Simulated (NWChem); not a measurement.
```
          SMILES    formula       geometry optimised at
-  -------------  ---------  --------------------------
A  CO[Si@H](F)Cl  CH4ClFOSi         PBE-D3(BJ)/def2-SVP
B   C[Si@H](F)CO   C2H7FOSi               PBE0/def2-SVP
C        CSB(O)O    CH5BO2S         PBE-D3(BJ)/def2-SVP
D            BOC      CH5BO  B3LYP/6-31G* (spherical d)
```

Task: Rank by dipole moment, lowest first, as NWChem gives it at B3LYP/6-31G*. Flexible species stand in one conformer each, which need not be the lowest.

Result: A (1.49 D), D (1.80 D), B (3.03 D), C (3.75 D)
